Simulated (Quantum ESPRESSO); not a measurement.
Field gradients of Rb2NaBiBr6 from the PAW reconstruction of the field gradient on a scalar-relativistic PBE ground state (a modified build of Quantum ESPRESSO, JTH datasets), 30 Ha, k-mesh 4×4×4 through Γ:

```yaml
crystal:
  lattice:
    - [0.00000, 5.77855, 5.77855]
    - [5.77855, 0.00000, 5.77855]
    - [5.77855, 5.77855, 0.00000]
  atoms:
    - { symbol: Rb, position: [0.75000, 0.75000, 0.75000] }
    - { symbol: Rb, position: [0.25000, 0.25000, 0.25000] }
    - { symbol: Na, position: [0.50000, 0.50000, 0.50000] }
    - { symbol: Bi, position: [0.00000, 0.00000, 0.00000] }
    - { symbol: Br, position: [0.75217, 0.24783, 0.24783] }
    - { symbol: Br, position: [0.24783, 0.75217, 0.75217] }
    - { symbol: Br, position: [0.24783, 0.75217, 0.24783] }
    - { symbol: Br, position: [0.75217, 0.24783, 0.75217] }
    - { symbol: Br, position: [0.24783, 0.24783, 0.75217] }
    - { symbol: Br, position: [0.75217, 0.75217, 0.24783] }
```
The cell comes from the Materials Project (a computed structure). It is Rb2NaBiBr6 in Fm-3m; whether this form has been observed was not checked. Stability against distortions was not tested.

Vzz is the sum of three terms, each taken along its main axis: the smooth valence density, the ions (nucleus and frozen core) with the augmentation charges of all other spheres, and the all-electron minus smooth density in the atom's own sphere. The split hangs on the datasets.  Cores are frozen. Against all-electron runs on small test molecules, this scheme's |Vzz| missed by −5 % on Br.

```json
[
 {"site": "Br (atoms 5, 6, 7, 8, 9, 10)", "smooth valence density": "-0.064", "ions and other spheres": "0.122", "own sphere": "___", "Vzz (a.u.)": "___"}
]
```

**Question.** Fill in the missing entries.

**Answer.** 
- Br (atoms 5, 6, 7, 8, 9, 10), own sphere: 2.188
- Br (atoms 5, 6, 7, 8, 9, 10), Vzz (a.u.): 2.246
